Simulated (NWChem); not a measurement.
Molecule: C3H3F3; SMILES F[C@H]1[C@H](F)[C@H]1F

```xyz
9

F      0.2178    -1.1942     1.4089
C     -0.4282    -0.2122     0.7526
C     -0.4282    -0.2122    -0.7526
F      0.2178    -1.1942    -1.4089
C      0.3938     0.7777     0.0000
F      0.0500     2.0828     0.0000
H     -1.3392     0.1350     1.2539
H     -1.3392     0.1350    -1.2539
H      1.4741     0.5888     0.0000
```
Atoms are numbered in this order, from 1.

Program: NWChem. Pople sets run with spherical d functions. The geometry was optimised at PBE0/def2-SVP. GIAO values for the isolated, static molecule; σ is the absolute isotropic shielding, δ = σ(reference) − σ with the isolated reference molecule computed at the same levels (13C: tetramethylsilane, 19F: trichlorofluoromethane, 1H: tetramethylsilane).

Q: Estimate the computed values for B3LYP/6-311G**. Quantities: δ F1 (ppm); δ C2 (ppm); δ C5 (ppm); δ F6 (ppm); δ H7 (ppm); δ H9 (ppm).

A: 
```json
{
  "δ F1 (ppm)": "-264.2",
  "δ C2 (ppm)": "75.2",
  "δ C5 (ppm)": "75.4",
  "δ F6 (ppm)": "-252.4",
  "δ H7 (ppm)": "4.24",
  "δ H9 (ppm)": "4.52"
}
```
